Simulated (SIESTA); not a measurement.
SIESTA 5.4.2, DFT, PBE, numerical atomic orbitals DZP, PseudoDojo PBE standard norm-conserving (rewritten from UPF to PSML): TiTe2, supercell, atoms displaced (from the phase in space group 164, mp-1907) (Ti4Te8), 12 atoms. Basis and mesh were picked for this test and aren't claimed converged.

| Quantity | Result |
|---|---|
| cell | 7.65, 7.65, 6.72 Å; 90, 90, 120° |
| distance to the nearest atom | 2.68 to 2.80 Å |
| task | scf |
| k mesh | 4×4×4 |
| PAO.BasisSize | DZP |
| PAO.EnergyShift | 0.01 Ry |
| MeshCutoff | 300 Ry |
| ElectronicTemperature | 300 K |
| MaxSCFIterations | 200 |
| SCF.DM.Tolerance | 0.0001 |
| Diag.ParallelOverK | true |
| SolutionMethod | diagon (default) |
| Diag.Algorithm | Divide-and-Conquer (default) |
| SCF.H.Tolerance | 0.001 eV (default) |
| k-points | 44 |
| basis orbitals | 220 |
| electrons | 176 |
| real-space mesh | 72×72×72 |

Settings of this run: SCF.Mixer.Method = Broyden, SCF.Mixer.Weight = 0.25, SCF.Mixer.History = 6, SCF.Mixer.Restart = 0, SCF.Mix = density; 2 ranks.

```
iteration   FreeEng (eV)     dDmax  dHmax (eV)
---------  -------------  --------  ----------
1          -29258.321652  1.748458   58.990019
2          -29260.853179  1.283313    3.439950
3          -29261.537767  0.992124    4.189843
4          -29263.778951  0.289090    3.466452
5          -29265.047059  0.144310    0.765461
6          -29266.108239  0.257860    2.488555
7          -29266.817376  0.122240    1.406814
8          -29267.051199  0.089356    0.713693
9          -29267.247842  0.042098    0.512018
10         -29267.671477  0.028412    0.363603
11         -29267.792854  0.023270    0.226743
12         -29267.827445  0.017893    0.176682
13         -29268.172423  0.015504    0.155982
14         -29268.231794  0.009831    0.081630
…                      …         …           …
101        -29268.270919  0.000198    0.001950
102        -29268.270920  0.000268    0.002312
103        -29268.270920  0.000261    0.002676
104        -29268.270919  0.000208    0.002112
105        -29268.270921  0.000282    0.002310
106        -29268.270919  0.000261    0.002699
107        -29268.270920  0.000206    0.002061
108        -29268.270921  0.000253    0.002216
…                      …         …           …
193        -29268.270921  0.000250    0.001711
194        -29268.270919  0.000286    0.002616
195        -29268.270921  0.000237    0.002607
196        -29268.270920  0.000220    0.001883
197        -29268.270919  0.000258    0.002428
198        -29268.270921  0.000208    0.002360
199        -29268.270919  0.000237    0.001979
200        -29268.270920  0.000267    0.002551
```

It was not converged within MaxSCFIterations = 200.

Problem. Which change of settings makes this cycle converge?

Solution. One answer among several that fit: SCF.Mixer.Method = Pulay, SCF.Mix = Hamiltonian (default) (15 SCF iterations), all else kept. The other changes of this size gave: SCF.Mixer.Method = linear, SCF.Mix = Hamiltonian (default) (not converged). Counts are of single runs.
